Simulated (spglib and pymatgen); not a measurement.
```cif
data_Bi2Er3Ho3Mn
_chemical_formula_sum 'Ho3 Er3 Mn1 Bi2'
_space_group_name_H-M_alt 'P-62m'
_space_group_IT_number 189
_space_group_name_Hall 'P -6 -2'
_cell_length_a 8.25246
_cell_length_b 8.25246
_cell_length_c 4.24937
_cell_angle_alpha 90.000
_cell_angle_beta 90.000
_cell_angle_gamma 120.000
loop_
_atom_site_label
_atom_site_type_symbol
_atom_site_symmetry_multiplicity
_atom_site_Wyckoff_symbol
_atom_site_fract_x
_atom_site_fract_y
_atom_site_fract_z
_atom_site_occupancy
Ho1 Ho 3 f 0.23294 0.23294 0.00000 1
Er1 Er 3 g 0.60750 0.60750 0.50000 1
Mn1 Mn 1 b 0.00000 0.00000 0.50000 1
Bi1 Bi 2 c 0.33333 0.66667 0.00000 1
```

Task: Compute the powder pattern for Cu Kα radiation (λ = 1.54184 Å).

Result: Simulated powder pattern, Cu Kα, λ = 1.54184 Å (kinematic, ideal powder, no thermal factors, no anomalous dispersion; the 30 strongest lines at most, above 1 %, up to 2θ = 90°):

```tsv
2θ (°)	d (Å)	I/Imax (%)	hkl
20.90	4.249	7.4	(0001)
21.54	4.126	3.7	(1 1 -2 0)
30.19	2.960	100	(1 1 -2 1)
32.74	2.735	55	(2 0 -2 1)
33.16	2.701	54	(2 1 -3 0)
37.76	2.382	31	(3 0 -3 0)
39.53	2.280	32	(2 1 -3 1)
42.55	2.125	22	(0002)
43.88	2.063	5.8	(2 2 -4 0)
45.78	1.982	6.3	(3 1 -4 0)
49.09	1.856	3.5	(2 2 -4 1)
50.83	1.796	12	(3 1 -4 1)
54.98	1.670	27	(2 1 -3 2)
58.18	1.586	18	(3 0 -3 2)
59.25	1.560	8.8	(4 1 -5 0)
60.53	1.530	22	(3 2 -5 1)
62.78	1.480	4.0	(2 2 -4 2)
63.55	1.464	21	(4 1 -5 1)
64.27	1.449	4.7	(3 1 -4 2)
65.28	1.429	3.9	(5 0 -5 0)
68.18	1.375	3.2	(3 3 -6 0)
69.61	1.351	4.7	(4 2 -6 0)
70.26	1.340	9.3	(1 1 -2 3)
71.67	1.317	5.8	(2 0 -2 3)
73.59	1.287	7.0	(4 2 -6 1)
75.64	1.257	8.7	(4 1 -5 2)
75.84	1.254	4.8	(2 1 -3 3)
81.09	1.186	4.2	(5 0 -5 2)
83.78	1.155	3.7	(3 3 -6 2)
85.12	1.140	5.7	(4 2 -6 2)
```

The structure is the DFT-relaxed one (GGA, GGA+U or r2SCAN) of Materials Project entry mp-1224001. (spglib and pymatgen; tolerance 0.01 Å.)
